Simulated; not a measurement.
## Stack of Hf2NCl2 MXene under Hf2NOS MXene, shifted by two thirds of the diagonal in a perpendicular field

Aim: how the stack of Hf2NCl2 MXene under Hf2NOS MXene, shifted by two thirds of the diagonal screens a field along its normal, and what the field does to its bands. A positive field points along +c.

Main program and level: unnamed code; plane-wave DFT, PBEsol-D3(BJ), built-in PAW.

Report form: the programs' logs are mostly left out.

## Step 1: The starting structure

The cell holds 10 atoms: 2 Cl, 4 Hf, 2 N, 1 S and 1 O. Its edges and angles: a = 3.217 Å, b = 3.217 Å, c = 60.650 Å, α = 90.0°, β = 90.0°, γ = 120.0°. Regions: layer 1: Hf2NCl2 MXene, 5 atoms (2 Cl, 2 Hf and 1 N); layer 2: Hf2NOS MXene, 5 atoms (1 S, 2 Hf, 1 N and 1 O). Vacuum lies along c.

## Step 2: Relaxation

The starting cell is a guess, so the in-plane lattice and the atoms are relaxed first, with the slab cut off from its images along the normal.

Contents of input.yaml:

```yaml
crystal:
  lattice:
    - [3.2175, 0.0, 0.0]
    - [-1.60875, 2.7864367367, 0.0]
    - [0.0, 0.0, 60.6495571753]
  atoms:
    - { symbol: Cl, position: [0.3333333333, 0.6666666667, 0.377579014] }
    - { symbol: Hf, position: [0.6666666667, 0.3333333333, 0.4074551726], spin: 1.0 }
    - { symbol: "N", position: [0.0, 0.0, 0.4283875559] }
    - { symbol: Hf, position: [0.3333333333, 0.6666666667, 0.4493199392], spin: 1.0 }
    - { symbol: Cl, position: [0.6666666667, 0.3333333333, 0.4791960978] }
    - { symbol: S, position: [0.0, 0.0, 0.5294850057] }
    - { symbol: Hf, position: [0.3333333333, 0.6666666667, 0.5600653601], spin: 1.0 }
    - { symbol: "N", position: [0.6666666667, 0.3333333333, 0.5809977434] }
    - { symbol: Hf, position: [0.0, 0.0, 0.6019301267], spin: 1.0 }
    - { symbol: O, position: [0.3333333333, 0.6666666667, 0.622420986] }
  periodic: [true, true, false]
magnetization:
  spin_polarized: true
kpoints:
  mp_grid: { grid: [12, 12, 1] }
hamiltonian:
  xc: pbesol
  dispersion: d3bj
scf:
  occupations: { method: fermi_dirac, width: 0.05 }
  convergence: { dr2_threshold: 1.0e-09 }
relax:
  f_tol: 0.004
  max_steps: 90
  cell: {}
output:
  write_potential: true
  write_density: true
  volumetric_format: npy
```

On the command line:

```console
$ dft run input.yaml --threads 4 --pin off --max-ram 12288MiB --backend cpu --events-out ev --progress --plain --runs-dir out
```

Run time: 6 min. Hardware: 4 threads of AMD EPYC 9R45 (Zen 5), shared host; peak memory 2.3 GiB; 23 min of CPU time.

Relaxation path:

| step | energy less that of the first step (eV) | largest force component (eV/Å) | volume (Å³) |
| --- | --- | --- | --- |
| 1 | 0.0000 | 3.7967 | 543.75 |
| 2 | -0.9047 | 1.4280 | 544.75 |
| 3 | -0.9919 | 0.9352 | 565.67 |
| 4 | -1.1016 | 0.1711 | 559.31 |
| 5 | -1.1345 | 0.1929 | 558.62 |
| 6 | -1.1378 | 0.0691 | 560.33 |
| 7 | -1.1384 | 0.0104 | 560.97 |
| 8 | -1.1382 | 0.0267 | 561.39 |
| 9 | -1.1382 | 0.0060 | 561.56 |
| 10 | -1.1382 | 0.0040 | 561.68 |
| 11 | -1.1381 | 0.0032 | 561.87 |
| 12* | -1.1482 | 0.0042 | 561.87 |
| 13 | -1.1477 | 0.0083 | 563.60 |
| 14 | -1.1468 | 0.0457 | 565.07 |
| 15 | -1.1476 | 0.0046 | 563.86 |
| 16 | -1.1475 | 0.0033 | 564.22 |
| 17* | -1.1484 | 0.0031 | 564.22 |

Relaxation steps marked * repeat the geometry before them on a plane-wave basis chosen anew for their cell, so energy and pressure can jump there. Relaxation step 14 was tried and not accepted.

Forces are held to the 6 operations that the run works with; a distortion that breaks them can't arise in this run.

| cell as run | before | after | change |
| --- | --- | --- | --- |
| a (Å) | 3.217 | 3.278 | +1.9 % |
| b (Å) | 3.217 | 3.278 | +1.9 % |

The atoms that moved most (Å, along periodic axes as changes of fractional coordinates times the final cell, across vacuum about the mean position):

| atom | dx | dy | dz | length |
| --- | --- | --- | --- | --- |
| O10 | 0.000 | 0.000 | -0.688 | 0.688 |
| Cl1 | 0.000 | 0.000 | 0.587 | 0.587 |
| Hf2 | 0.000 | 0.000 | 0.545 | 0.545 |
| Hf7 | 0.000 | 0.000 | -0.427 | 0.427 |
| N3 | 0.000 | 0.000 | 0.414 | 0.414 |
| Hf9 | 0.000 | 0.000 | -0.385 | 0.385 |
| N8 | 0.000 | 0.000 | -0.378 | 0.378 |
| Hf4 | 0.000 | 0.000 | 0.286 | 0.286 |

Numbers from this step:

```
energy at zero smearing : -66735.6121 eV
```

The lattice constant a goes from 3.217 to 3.278 Å.

## Step 3: Single point, field 0, start network

A sawtooth potential applies the field, turning back in the middle of the vacuum. With the dipole correction the typed value is the field outside the slab. The induced dipole is small, so the SCF threshold is tight.

The cell differs from the one that the last finished run ended in (c 60.650 → 31.575 Å).

Contents of input.yaml:

```yaml
crystal:
  lattice:
    - [3.2775104816, 0.0, 0.0]
    - [-1.6387552408, 2.8384073382, 0.0]
    - [0.0, 0.0, 31.5749696153]
  atoms:
    - { symbol: Cl, position: [0.3333333333, 0.6666666667, 0.2850359037] }
    - { symbol: Hf, position: [0.6666666667, 0.3333333333, 0.3410971659] }
    - { symbol: "N", position: [0.0, 0.0, 0.3771411956] }
    - { symbol: Hf, position: [0.3333333333, 0.6666666667, 0.4132969773] }
    - { symbol: Cl, position: [0.6666666667, 0.3333333333, 0.4680464888] }
    - { symbol: S, position: [0.0, 0.0, 0.5532890551] }
    - { symbol: Hf, position: [0.3333333333, 0.6666666667, 0.6034450248] }
    - { symbol: "N", position: [0.6666666667, 0.3333333333, 0.6452095892] }
    - { symbol: Hf, position: [0.0, 0.0, 0.6852021755] }
    - { symbol: O, position: [0.3333333333, 0.6666666667, 0.7149640963] }
kpoints:
  mp_grid: { grid: [18, 18, 1] }
  band_path:
    path: [[0, 0, 0], [0.5, 0, 0], [0.33333333, 0.33333333, 0], [0, 0, 0]]
    npoints: 16
hamiltonian:
  xc: pbesol
  dispersion: d3bj
scf:
  occupations: { method: fermi_dirac, width: 0.02585 }
  convergence: { dr2_threshold: 1.0e-10 }
efield:
  axis: 3
  dipole_correction: true
  ramp_position: 0.97
  ramp_width: 0.06
  amplitude: 0
output:
  dos: { projected: true, e_range: [-6, 5] }
  bader: true
  write_potential: true
  write_density: true
  volumetric_format: npy
  elf: true
```

The job ended after 27 s (4 threads; peak memory 1.5 GiB).

This step gave:

```
energy at zero smearing        : -66735.6340 eV
work function, upper face      : 4.544 eV
work function, lower face      : 3.305 eV
dipole along the normal        : -0.06369 e·Å
step between the vacuum levels : 1.239 eV
```

Running mean over a fixed 2.8 Å (it still follows the layers) of the planar mean; the ramp of the sawtooth is left out. The electron's electrostatic potential energy less the Fermi level by z:

| z (Å) | electron's electrostatic potential energy less the Fermi level (eV) |
| --- | --- |
| 4 | 3.31 |
| 5 | 3.30 |
| 6 | 3.28 |
| 7 | 2.66 |
| 8 | -1.53 |
| 9 | -5.52 |
| 10 | -10.2 |
| 11 | -11.0 |
| 12 | -12.4 |
| 13 | -10.8 |
| 14 | -9.70 |
| 15 | -4.21 |
| 16 | -2.16 |
| 17 | -2.50 |
| 18 | -7.85 |
| 19 | -9.55 |
| 20 | -10.4 |
| 21 | -10.9 |
| 22 | -9.23 |
| 23 | -3.75 |
| 24 | 2.51 |
| 25 | 4.48 |
| 26 | 4.54 |
| 27 | 4.54 |
| 28 | 4.54 |

The density of states has structure finer than the step of the table below, so its rows give means over 0.25 eV, whole bins alone (the curve runs from -6 to 1.99 eV). Peaks (eV: height): -5.860: 17.1, -5.750: 23.3, -5.670: 18.0, -5.590: 11.7, -5.310: 14.7, -4.460: 17.0, 1.530: 15.5.

The density of states by energy, zero at the Fermi level; means over each step:

energy (eV), density of states (states/eV a cell) and a bar:
```
    -5.75       13.2 ##############################
    -5.50        8.4 ##################
    -5.25        9.9 ######################
    -5.00        4.9 ##########
    -4.75        6.9 ###############
    -4.50        8.6 ###################
    -4.25        6.8 ##############
    -4.00        3.0 #####
    -3.75        1.8 ##
    -3.50        1.6 ##
    -3.25        2.9 #####
    -3.00        3.0 #####
    -2.75        3.7 #######
    -2.50        2.0 ###
    -2.25        2.8 #####
    -2.00        3.2 ######
    -1.75        2.6 ####
    -1.50        1.4 #
    -1.25        0.9 
    -1.00        1.1 #
    -0.75        1.2 #
    -0.50        3.0 #####
    -0.25        2.3 ###
     0.00        2.5 ####
     0.25        2.8 #####
     0.50        2.3 ###
     0.75        2.5 ####
     1.00        2.9 #####
     1.25        3.3 ######
     1.50        5.8 ############
     1.75        6.0 #############
```

Projected DOS per atom over height of the atomic layer and energy from the Fermi level. Layers: Cl Hf N Hf Cl S Hf N Hf O from below.

Values in states/eV, 22 rows by 10 columns, each cell a mean:
```
0.15 1.36 0.36 1.33 0.16 0.09 0.63 0.23 1.05 0.12
0.14 1.21 0.42 1.22 0.14 0.10 0.48 0.12 0.53 0.07
0.07 0.65 0.26 0.62 0.06 0.14 0.58 0.13 0.50 0.08
0.07 0.53 0.09 0.44 0.06 0.13 0.48 0.09 0.41 0.07
0.07 0.54 0.06 0.44 0.06 0.15 0.50 0.08 0.47 0.08
0.07 0.55 0.05 0.49 0.06 0.14 0.45 0.07 0.35 0.08
0.07 0.79 0.04 0.75 0.08 0.18 0.48 0.06 0.29 0.11
0.03 0.27 0.02 0.26 0.03 0.15 0.38 0.04 0.19 0.10
0.02 0.20 0.03 0.18 0.02 0.12 0.19 0.03 0.08 0.06
0.04 0.32 0.04 0.29 0.04 0.36 0.14 0.05 0.02 0.01
0.08 0.54 0.07 0.49 0.09 0.91 0.32 0.09 0.03 0.02
0.05 0.41 0.04 0.38 0.08 1.39 0.37 0.15 0.03 0.04
0.04 0.31 0.02 0.31 0.06 1.05 0.24 0.19 0.03 0.08
0.03 0.24 0.02 0.27 0.06 1.75 0.33 0.44 0.08 0.22
0.02 0.21 0.01 0.23 0.03 1.34 0.39 0.23 0.05 0.17
0.00 0.01 0.01 0.02 0.04 0.88 0.35 0.19 0.05 0.20
0.04 0.01 0.02 0.02 0.09 0.71 0.55 0.92 0.15 1.19
0.20 0.03 0.10 0.05 0.44 1.16 0.95 1.73 0.46 2.42
0.78 0.11 0.27 0.15 1.16 0.87 0.56 0.70 0.31 1.64
1.19 0.20 0.39 0.22 1.41 0.34 0.43 0.93 0.37 0.80
1.87 0.39 1.13 0.38 1.80 0.23 0.44 1.29 0.66 1.13
1.84 0.74 2.93 0.81 1.69 0.20 0.28 0.85 0.93 1.94
```
Columns: height of the atomic layer (Å) from 9 to 22.6 (not evenly spaced); rows upwards: energy from the Fermi level (eV) from -5.96 to 1.96.

The electronic bands at the labelled points (eV, zero at the Fermi level):

| point | band 67 | band 68 | band 69 | band 70 | band 71 | band 72 | band 73 | band 74 |
| --- | --- | --- | --- | --- | --- | --- | --- | --- |
| Γ | -1.14 | -1.14 | -0.61 | -0.61 | 0.02 | 0.66 | 0.66 | 0.71 |
| halfway | -2.65 | -2.25 | -1.80 | -0.51 | 0.39 | 0.77 | 1.59 | 1.68 |
| M | -3.32 | -2.86 | -2.00 | -1.13 | 1.17 | 1.87 | 2.41 | 2.68 |
| halfway | -3.44 | -2.83 | -2.13 | -0.05 | 1.16 | 1.27 | 2.09 | 2.33 |
| K | -3.68 | -3.29 | -0.11 | -0.05 | -0.01 | 1.21 | 1.56 | 2.18 |
| halfway | -2.99 | -2.29 | -1.75 | -0.67 | 0.44 | 0.63 | 1.65 | 1.94 |
| Γ | -1.14 | -1.14 | -0.61 | -0.61 | 0.02 | 0.66 | 0.66 | 0.71 |

ELF in the ca plane at fractional y = 0.667, with atoms of Cl and Hf and O within 0.2 Å of it. It is the smooth field of the valence electrons, not physical close to the nuclei.

Ten even steps from '0' (0.00) to '9' (0.88), each cell a mean:
```
00000000000000000122321232246421147887303788
00000000000000000001111232246531247898303789
00000000000000001356652122244311136886202688
00000000000000025899985211232255413553101356
00000000000000147999898422322689831111000122
00000000000000258996488523423899951000000011
00000000000000148997688423322799951100000011
00000000000000136999997212332478621332000244
00000000000000013688873111233223114775202577
```
Columns run along c (16.0 Å, from fractional 0.06 to 0.57 of the cell), rows up along a (3.3 Å). Atoms in or near the plane, at fractional coordinates: Cl at (0.29, 0.33), Hf at (0.41, 0.33).

Electrostatic potential energy in the ca plane at fractional y = 0.667, with atoms of Cl and Hf and O within 0.2 Å of it. With pseudopotentials it is smooth inside the atoms' cores, unlike the true potential.

Values in eV, 5 rows by 16 columns, each cell a mean:
```
  2   6   9   2   5   5   4  -8  -1   9  11  11  11  11  11  11
  4   7  10   5   1  -3   4  -3   2   9  11  11  11  11  11  11
  2   9  11   8 -18 -27   2   5 -18   4  11  11  11  11  11  11
  1  10  11   8 -22 -29   0   6 -26  -1  11  11  11  11  11  11
  4   8  10   7  -6 -13   4   1  -1   9  11  11  11  11  11  11
```
Columns run along c (16.0 Å, from fractional 0.45 to 0.95 of the cell; values clipped at the 3rd and 97th percentile), rows up along a (3.3 Å). Atoms in or near the plane, at fractional coordinates: Hf at (0.60, 0.33), O at (0.71, 0.33).

Valence density in the ca plane at fractional y = 0.667, with atoms of Cl and Hf and O within 0.2 Å of it. It is the smooth field of the valence electrons, not physical close to the nuclei.

Values in e/Å³, 5 rows by 16 columns, each cell a mean:
```
 0  0  0  0  0  0  0  1  0  0  0  0  0  0  0  0
 0  0  0  0  0  1  0  0  0  0  0  0  0  0  0  0
 0  0  0  0  4  9  0  0  3  1  0  0  0  0  0  0
 0  0  0  0  7 15  0  0  4  1  0  0  0  0  0  0
 0  0  0  0  1  2  0  0  1  0  0  0  0  0  0  0
```
Columns run along c (16.0 Å, from fractional 0.45 to 0.95 of the cell), rows up along a (3.3 Å). Atoms in or near the plane, at fractional coordinates: Hf at (0.60, 0.33), O at (0.71, 0.33).

The work function of the upper face is 4.54 eV.

## Step 4: Single point, field 0.05 V/Å

Changes to input.yaml since step 3:

```diff
@@ -32,6 +32,4 @@
   ramp_width: 0.06
-  amplitude: 0
+  amplitude: 0.05
 output:
-  dos: { projected: true, e_range: [-6, 5] }
-  bader: true
   write_potential: true
@@ -39,2 +37 @@
   volumetric_format: npy
-  elf: true
```

Run time: 19 s. Hardware: 4 threads; peak memory 1.5 GiB.

The dipole is -0.0256 e·Å, 0.0381 e·Å from its value without field.

## Step 5: Atoms held, field -0.05 V/Å

Changes to input.yaml since step 4:

```diff
@@ -32,3 +32,3 @@
   ramp_width: 0.06
-  amplitude: 0.05
+  amplitude: -0.05
 output:
```

Wall time 18 s (4 threads); peak memory 1.4 GiB.

The dipole is -0.102 e·Å, -0.0381 e·Å from its value without field.

## Step 6: Single point, field 0.1 V/Å

Changes to input.yaml since step 5:

```diff
@@ -30,5 +30,5 @@
   dipole_correction: true
-  ramp_position: 0.97
-  ramp_width: 0.06
-  amplitude: -0.05
+  ramp_position: 0.9528
+  ramp_width: 0.0877
+  amplitude: 0.1
 output:
```

Elapsed: 19 s, on 4 threads; peak memory 1.5 GiB; 73 s of CPU time.

The dipole is 0.0125 e·Å, 0.0762 e·Å from its value without field.

## Step 7: Atoms held, field 0.2 V/Å

Changes to input.yaml since step 6:

```diff
@@ -32,3 +32,3 @@
   ramp_width: 0.0877
-  amplitude: 0.1
+  amplitude: 0.2
 output:
```

Run time: 19 s. Hardware: 4 threads; peak memory 1.5 GiB.

The dipole is 0.0887 e·Å, 0.152 e·Å from its value without field.

## Step 8: Atoms held, field 0.3 V/Å

Changes to input.yaml since step 7:

```diff
@@ -30,6 +30,8 @@
   dipole_correction: true
-  ramp_position: 0.9528
-  ramp_width: 0.0877
-  amplitude: 0.2
+  ramp_position: 0.9505
+  ramp_width: 0.0923
+  amplitude: 0.3
 output:
+  dos: { projected: true, e_range: [-6, 5] }
+  bader: true
   write_potential: true
@@ -37 +39,2 @@
   volumetric_format: npy
+  elf: true
```

Wall time 30 s (4 threads); peak memory 1.5 GiB.

The dipole is 0.165 e·Å, 0.229 e·Å from its value without field.

## Step 9: Response, atoms held

This step: plane-wave DFT, PBEsol-D3(BJ), built-in PAW; response to a field along the normal, atoms held.

The dipoles give the slope, and the difference of two potentials shows where the field is screened.

This step gave:

* equivalent conductor thickness p/(ε₀AE): 14.81 Å
* distance between the outer atoms: 13.57 Å

The dipole of the cell by applied field:

| applied field (V/Å) | dipole of the cell (e·Å) |
| --- | --- |
| -0.050 | -0.102 |
| 0.000 | -0.0637 |
| 0.050 | -0.0256 |
| 0.100 | 0.0125 |
| 0.200 | 0.0887 |
| 0.300 | 0.165 |

Local field over the applied field, running mean. From the potentials at -0.05 and 0.05 V/Å; running mean over 2.5 Å. Table of local field over applied field by z:

z (Å), local field over applied field and a bar from the least value:
```
      4.5      0.999 ##############################
      5.0      0.998 ##############################
      5.5      0.994 ##############################
      6.0      0.982 #############################
      6.5      0.946 ############################
      7.0      0.861 ##########################
      7.5      0.716 ######################
      8.0      0.543 ################
      8.5      0.375 ###########
      9.0      0.241 #######
      9.5      0.150 #####
     10.0      0.101 ###
     10.5      0.077 ###
     11.0      0.056 ##
     11.5      0.024 #
     12.0      0.001 
     12.5     -0.004 
     13.0     -0.005 
     13.5     -0.003 
     14.0     -0.003 
     14.5     -0.006 
     15.0     -0.009 
     15.5     -0.010 
     16.0     -0.011 
     16.5     -0.010 
     17.0     -0.007 
     17.5     -0.003 
     18.0      0.000 
     18.5      0.000 
     19.0     -0.001 
     19.5      0.004 
     20.0      0.019 #
     20.5      0.035 #
     21.0      0.053 ##
     21.5      0.096 ###
     22.0      0.170 #####
     22.5      0.292 #########
     23.0      0.452 ##############
     23.5      0.626 ###################
     24.0      0.782 ########################
     24.5      0.902 ###########################
     25.0      0.966 #############################
     25.5      0.989 ##############################
     26.0      0.997 ##############################
     26.5      0.999 ##############################
     27.0      1.000 ##############################
```

The induced electron density oscillates, so the rows of the table below give means over windows of 1 Å about each position, cut where the curve ends. Its maxima inside the range that stand out by 2 % of the span (Å: e/Å³ per V/Å): 8.2: 0.0038, 10.7: 0.00144, 11.8: 2.2e-4, 13.2: 1.3e-4, 15.3: 1.0e-4, 19.7: 1.7e-4, 21.5: 1.9e-4, 22.7: -0.00151. Its minima: 9.8: -9.9e-4, 11.4: 1.0e-5, 12.4: -2.4e-4, 14.2: -5.7e-5, 16.7: -1.3e-4, 20.9: -6.1e-4, 22.4: -0.00203, 23.2: -0.00359.

Electrons, planar mean, per unit field. Table of induced electron density by z; means over each step:

z (Å), induced electron density (e/Å³ per V/Å) and a bar from the least value:
```
        5    0.00001 ##############
        6    0.00010 ##############
        7    0.00084 ##################
        8    0.00313 ##############################
        9    0.00095 ###################
       10   -0.00018 #############
       11    0.00068 #################
       12    0.00002 ##############
       13    0.00000 ##############
       14   -0.00002 ##############
       15    0.00007 ##############
       16    0.00000 ##############
       17   -0.00007 #############
       18    0.00000 ##############
       19    0.00000 ##############
       20   -0.00014 #############
       21   -0.00030 ############
       22   -0.00071 ##########
       23   -0.00265 
       24   -0.00152 ######
       25   -0.00018 #############
       26   -0.00002 ##############
       27    0.00000 ##############
```

By hand: between -0.05 and 0.05 V/Å the dipole changes by 0.07615 e·Å, a slope of 0.7615 e·Å²/V. A perfect conductor of thickness t has p = ε₀AEt, so t = 180.95 × 0.7615 / 9.303 = 14.81 Å (e/ε₀ = 180.95 V·Å, A in Å²).

The induced dipole is that of a conductor 14.81 Å thick.

## Step 10: Relaxing in the field, field 0.1 V/Å

This step: plane-wave DFT, PBEsol-D3(BJ), built-in PAW.

Now the atoms may follow the field. A weak field makes forces of meV/Å to tens of meV/Å, so the force tolerance is set well below the usual one.

Changes to input.yaml since step 8:

```diff
@@ -17,6 +17,3 @@
 kpoints:
-  mp_grid: { grid: [18, 18, 1] }
-  band_path:
-    path: [[0, 0, 0], [0.5, 0, 0], [0.33333333, 0.33333333, 0], [0, 0, 0]]
-    npoints: 16
+  mp_grid: { grid: [12, 12, 1] }
 hamiltonian:
@@ -30,8 +27,9 @@
   dipole_correction: true
-  ramp_position: 0.9505
-  ramp_width: 0.0923
-  amplitude: 0.3
+  ramp_position: 0.9528
+  ramp_width: 0.0877
+  amplitude: 0.1
+relax:
+  f_tol: 0.001
+  max_steps: 60
 output:
-  dos: { projected: true, e_range: [-6, 5] }
-  bader: true
   write_potential: true
@@ -39,2 +37 @@
   volumetric_format: npy
-  elf: true
```

Wall time 25 s (4 threads); peak memory 1 GiB.

Hardly anything moved in the relaxation; the energy changed by under 0.2 meV an atom.

This step gave:

```
energy at zero smearing : -66735.6080 eV
dipole along the normal : 0.01488 e·Å
```

The relaxation took 6 steps and lowered the energy by 1.4e-4 eV; the largest force on the free atoms ends at 1.2e-4 eV/Å.

The dipole is 0.0149 e·Å, 0.0786 e·Å from its value without field.

(Continued in part 2 of 2.)

[Logs are printed without paths, hosts, clocks, repeated set-up lines and the standing remarks that a program may print on its own settings, such as how far it seeks lower states.]

[Hosts, paths, dates, database ids (printed as entryN), source tags and the programs' standing remarks are cut or masked in the printed files.]

[Maps of the electrostatic potential energy from the program leave out the sawtooth potential of an applied field or a dipole correction, so their vacuum need not be flat; planar profiles and work functions include it.]

[The density of states shown here was stored with 400 of the rows of the run's finer table, so its peaks can read low, often by over a quarter, or be missed, and its means over a window can be off by a tenth or more.]
